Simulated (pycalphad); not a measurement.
Computed with pycalphad from the COST 507 light-alloy database (1999), at 1 atm. The data set is of 1999 and partly superseded. Phase fractions are per mole of atoms.

### Question
Compare equilibrium and Scheil-Gulliver solidification of Zn-19.29Al (wt.%).

### Answer
Both start at the liquidus, 480 °C. In full equilibrium the last liquid goes at 394 °C (range 86 K), and at 377 °C the alloy holds fcc. With no diffusion in the solid (Scheil-Gulliver, steps of 2 K) the liquid lasts to an invariant point at 381 °C (range 99 K), where the last 0.43 of it freezes; the solid then holds fcc 0.69, hcp (Zn) 0.31.

| last step ahead of the change, T (°C) | liquid left there | liquid composition there (wt.%) | solids forming below it |
|---|---|---|---|
| 480 | 1.00 | 19.3 Al | fcc |
| 381 | 0.43 | 5.2 Al | fcc + hcp (Zn) |
Solids once formed stay as they are in this model, so peritectic reactions do not proceed; the changes are located to one step.
